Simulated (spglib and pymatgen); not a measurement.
Mn$_{3}$Ge: cubic, a = 3.6515 Å, b = 3.6515 Å, c = 3.6515 Å, α = 90.00°, β = 90.00°, γ = 90.00°.

### Question
Give the spacings of the planes (3 -1 -2) and (322) and the angle between them.

### Answer
d(3 -1 -2) = 0.976 Å, d(322) = 0.886 Å, angle between normals 78.8°; both lie in the zone [2 -12 9].

### Question
Give the spacings of the planes (011) and (3 2 -1) and the angle between them.

### Answer
d(011) = 2.582 Å, d(3 2 -1) = 0.976 Å, angle between normals 79.1°; both lie in the zone [-1 1 -1].

### Question
Give the spacings of the planes (2 -2 3) and (121) and the angle between them.

### Answer
d(2 -2 3) = 0.886 Å, d(121) = 1.491 Å, angle between normals 84.3°; both lie in the zone [-8 1 6].

The structure is the DFT-relaxed one (GGA, GGA+U or r2SCAN) of Materials Project entry mp-20139. Analysis: spglib and pymatgen, 0.01 Å.
